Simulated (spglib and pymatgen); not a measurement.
## RbPH2O4: one structure

```yaml
crystal:
  lattice:
    - [4.90169, 0.00000, 0.00000]
    - [0.00000, 6.21691, 0.00000]
    - [-2.34957, 0.00000, 7.17117]
  atoms:
    - { symbol: Rb, position: [0.79084, 0.75000, 0.74282] }
    - { symbol: Rb, position: [0.20916, 0.25000, 0.25718] }
    - { symbol: H, position: [0.82134, 0.25000, 0.61880] }
    - { symbol: H, position: [0.17866, 0.75000, 0.38120] }
    - { symbol: H, position: [0.50000, 0.00000, 0.00000] }
    - { symbol: H, position: [0.50000, 0.50000, 0.00000] }
    - { symbol: P, position: [0.29631, 0.25000, 0.75248] }
    - { symbol: P, position: [0.70369, 0.75000, 0.24752] }
    - { symbol: O, position: [0.00532, 0.25000, 0.58295] }
    - { symbol: O, position: [0.99468, 0.75000, 0.41705] }
    - { symbol: O, position: [0.53767, 0.25000, 0.66618] }
    - { symbol: O, position: [0.46233, 0.75000, 0.33382] }
    - { symbol: O, position: [0.29069, 0.04477, 0.87026] }
    - { symbol: O, position: [0.70931, 0.95523, 0.12974] }
    - { symbol: O, position: [0.70931, 0.54477, 0.12974] }
    - { symbol: O, position: [0.29069, 0.45523, 0.87026] }
```

Problem. Compute the reciprocal basis b1, b2, b3 (a_i·b_j = 2π δ_ij).

Solution. rows in 1/Å:
```
1.2818  0.0000  0.4200
0.0000  1.0107  0.0000
0.0000  0.0000  0.8762
```

Zone volume 1.135 Å⁻³.

Problem. How many irreducible k-points remain of a Γ-centred 10×8×6 mesh, with time reversal?

Solution. 160 of 480.

Coordinates from mp-643791 of the Materials Project (computed, not measured). (spglib and pymatgen; tolerance 0.01 Å.)
